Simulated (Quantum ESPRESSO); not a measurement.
Input and output of a zone-centre phonon calculation for ZrC (Fm-3m, 2 atoms in the cell) (Quantum ESPRESSO).

Method: PBE, SSSP 1.1.2 efficiency (PBE) pseudopotentials (plane waves; Quantum ESPRESSO).

```
CELL_PARAMETERS angstrom
      0.00000     2.41016     2.41016
      2.41016     0.00000     2.41016
      2.41016     2.41016     0.00000
ATOMIC_POSITIONS crystal
  Zr 0.00000 0.00000 0.00000
  C  0.50000 0.50000 0.50000
```

Reference input (self-consistent single point, DFT, PBE, plane waves, SSSP 1.1.2 efficiency (PBE) pseudopotentials): ecutwfc = 45 Ry; ecutrho = 360 Ry; occupations = smearing; smearing = marzari-vanderbilt; degauss = 0.019992 Ry; potentials = {Zr: Zr_pbe_v1.uspp.F.UPF, C: C.pbe-n-kjpaw_psl.1.0.0.UPF}; K_POINTS = automatic 16 16 16 0 0 0; conv_thr = 1e-10 Ry. This run's input differs from it in these lines:

```diff
@@ -12,4 +12,4 @@
     ntyp = 2,
-    ecutwfc = 45,
-    ecutrho = 360,
+    ecutwfc = 31,
+    ecutrho = 248,
     occupations = 'smearing',
```

Step 2 (ph.x):

```fortran
phonons at the zone centre
&inputph
    prefix = 'ZrC',
    outdir = './work',
    tr2_ph = 1.0d-14,
    fildyn = 'dyn.G',
/
0.0 0.0 0.0
```

Step 3 (dynmat.x):

```fortran
&input
    fildyn = 'dyn.G',
    asr = 'crystal',
/
```

The program printed (abridged):

Output of step 1:

```
     Self-consistent Calculation

     iteration #  1     ecut=    31.00 Ry     beta= 0.70

     negative rho (up, down):  6.338E-02 0.000E+00

     total energy              =    -117.36851174 Ry
     estimated scf accuracy    <       0.63188545 Ry

     iteration #  2     ecut=    31.00 Ry     beta= 0.70

     negative rho (up, down):  6.297E-02 0.000E+00

     total energy              =    -117.46919138 Ry
     estimated scf accuracy    <       1.53382181 Ry

     iteration #  3     ecut=    31.00 Ry     beta= 0.70

     negative rho (up, down):  6.315E-02 0.000E+00

     total energy              =    -117.70979658 Ry
     estimated scf accuracy    <       0.00874276 Ry

   [... 10 blocks of this kind left out ...]

     iteration # 14     ecut=    31.00 Ry     beta= 0.70

     negative rho (up, down):  6.413E-02 0.000E+00

     total energy              =    -117.71194097 Ry
     estimated scf accuracy    <          7.5E-10 Ry

     iteration # 15     ecut=    31.00 Ry     beta= 0.70

     negative rho (up, down):  6.413E-02 0.000E+00
     End of self-consistent calculation

     Number of k-points >= 100: set verbosity='high' to print the bands.

     the Fermi energy is    13.7695 ev

!    total energy              =    -117.71194097 Ry
     estimated scf accuracy    <          1.1E-11 Ry
     smearing contrib. (-TS)   =       0.00012206 Ry
     internal energy E=F+TS    =    -117.71206303 Ry

     convergence has been achieved in  15 iterations

     negative rho (up, down):  6.413E-02 0.000E+00

     Forces acting on atoms (cartesian axes, Ry/au):

     atom    1 type  1   force =    -0.00000000   -0.00000000   -0.00000000
     atom    2 type  2   force =     0.00000000    0.00000000    0.00000000

     Total force =     0.000000     Total SCF correction =     0.000000

     negative rho (up, down):  6.413E-02 0.000E+00
          total   stress  (Ry/bohr**3)                   (kbar)     P=     -156.29
  -0.00106244   0.00000000  -0.00000000         -156.29        0.00       -0.00
   0.00000000  -0.00106244   0.00000000            0.00     -156.29        0.00
   0.00000000  -0.00000000  -0.00106244            0.00       -0.00     -156.29

   JOB DONE.
```

Output of step 2:

```
     Reading xml data from directory:

     ./work/ZrC.save/
     file C.pbe-n-kjpaw_psl.1.0.0.UPF: wavefunction(s)  2S 2P renormalized

     G-vector sticks info
     --------------------
     sticks:   dense  smooth     PW     G-vecs:    dense   smooth      PW
     Sum         703     361    121                12387     4477     893

     negative rho (up, down):  6.413E-02 0.000E+00
     Reading collected, re-writing distributed wavefunctions in ./work/

     Number and degeneracy of irreps per q-point
       N         xq(1)         xq(2)         xq(3)   N irreps
       1   0.000000000   0.000000000   0.000000000       2
        3   3

     Calculation of q =    0.0000000   0.0000000   0.0000000

     phonons at the zone centre

     bravais-lattice index     =            0
   [... lines left out ...]
     Shape of augmentation charge: PSQ
     Using radial grid of 1073 points,  4 beta functions with:
     Q(r) pseudized with 0 coefficients

     Mode symmetry, O_h (m-3m)  point group:

     Atomic displacements:
     There are    2 irreducible representations

     Representation     1      3 modes -  To be done

     Representation     2      3 modes -  To be done

     Alpha used in Ewald sum =   2.5000

     negative rho (up, down):  6.413E-02 0.000E+00
     Representation #   1 modes #   1   2   3

     Self-consistent Calculation

      iter #   1   av.it.:   5.2
      thresh= 1.000E-02 alpha_mix =  0.700 |ddv_scf|^2 =  2.174E-07

      iter #   2   av.it.:  12.2
      thresh= 4.663E-05 alpha_mix =  0.700 |ddv_scf|^2 =  1.108E-08

   [... 3 blocks of this kind left out ...]

      iter #   6   av.it.:  10.4
      thresh= 4.041E-08 alpha_mix =  0.700 |ddv_scf|^2 =  4.539E-17
     End of self-consistent calculation

     Convergence has been achieved

     Representation #   2 modes #   4   5   6

     Self-consistent Calculation

      iter #   1   av.it.:   7.1
      thresh= 1.000E-02 alpha_mix =  0.700 |ddv_scf|^2 =  1.515E-06

      iter #   2   av.it.:  12.4
      thresh= 1.231E-04 alpha_mix =  0.700 |ddv_scf|^2 =  1.026E-07

   [... 3 blocks of this kind left out ...]

      iter #   6   av.it.:  12.3
      thresh= 4.978E-08 alpha_mix =  0.700 |ddv_scf|^2 =  4.937E-16

     End of self-consistent calculation

     Convergence has been achieved

     Number of q in the star =    1
     List of q in the star:
          1   0.000000000   0.000000000   0.000000000

     Diagonalizing the dynamical matrix

     q = (    0.000000000   0.000000000   0.000000000 )

 **************************************************************************
   [... lines left out ...]
     freq (    3) =       0.231132 [THz] =       7.709720 [cm-1]
     freq (    4) =      10.632810 [THz] =     354.672368 [cm-1]
     freq (    5) =      10.632810 [THz] =     354.672368 [cm-1]
     freq (    6) =      10.632810 [THz] =     354.672368 [cm-1]
 **************************************************************************

     Mode symmetry, O_h (m-3m)  point group:

     freq (   1-   3) =          7.7  [cm-1]   --> T_1u G_15  G_4- I
     freq (   4-   6) =        354.7  [cm-1]   --> T_1u G_15  G_4- I
   JOB DONE.
```

Output of step 3:

```
     diagonalizing the dynamical matrix ...

 q =      0.00000000     0.00000000     0.00000000
 **************************************************************************
     freq (    1) =      -0.000000 [THz] =      -0.000001 [cm-1]
 (  0.011880  -0.000000    -0.062063   0.000000     0.704278  -0.000000   )
 (  0.011880  -0.000000    -0.062063   0.000000     0.704278  -0.000000   )
     freq (    2) =       0.000000 [THz] =       0.000002 [cm-1]
 (  0.705837   0.000000    -0.039472   0.000000    -0.015385   0.000000   )
 (  0.705837   0.000000    -0.039472   0.000000    -0.015385   0.000000   )
     freq (    3) =       0.000000 [THz] =       0.000005 [cm-1]
 ( -0.040665   0.000000    -0.703271   0.000000    -0.061289   0.000000   )
 ( -0.040665   0.000000    -0.703271   0.000000    -0.061289   0.000000   )
     freq (    4) =      10.623400 [THz] =     354.358479 [cm-1]
 ( -0.052216   0.000000    -0.119640   0.000000     0.000000   0.000000   )
 (  0.396580   0.000000     0.908672  -0.000000     0.000000   0.000000   )
     freq (    5) =      10.623400 [THz] =     354.358479 [cm-1]
 (  0.119640  -0.000000    -0.052216   0.000000     0.000000  -0.000000   )
 ( -0.908672   0.000000
     Polarizability (A^3 units)
     multiply by 1.000000 for Clausius-Mossotti correction
         0.000000    0.000000    0.000000
         0.000000    0.000000    0.000000
         0.000000    0.000000    0.000000

     IR activities are in (D/A)^2/amu units

# mode   [cm-1]    [THz]      IR
    1     -0.00   -0.0000    0.0000
    2      0.00    0.0000    0.0000
    3      0.00    0.0000    0.0000
    4    354.36   10.6234    0.0000
    5    354.36   10.6234    0.0000
    6    354.36   10.6234    0.0000

   JOB DONE.
```

The run converged in 15 iterations. 

Summary of the result:
* **Free energy E − TS**: -1601.5525 eV
* **Fermi level (on the code's own zero)**: 13.77 eV
* **Pressure**: -15.63 GPa
* **Zone-centre frequencies (cm⁻¹; negative means imaginary)**: 0, 0, 0, 354, 354, 354

The starting cell comes from a database of computed structures (which also holds hypothetical and non-ambient phases and stackings), without a prior relaxation at this level. Its lattice was rescaled by a random factor within 2.5 % of one. With a pressure of about -16 GPa the cell is away from its equilibrium volume at this level.
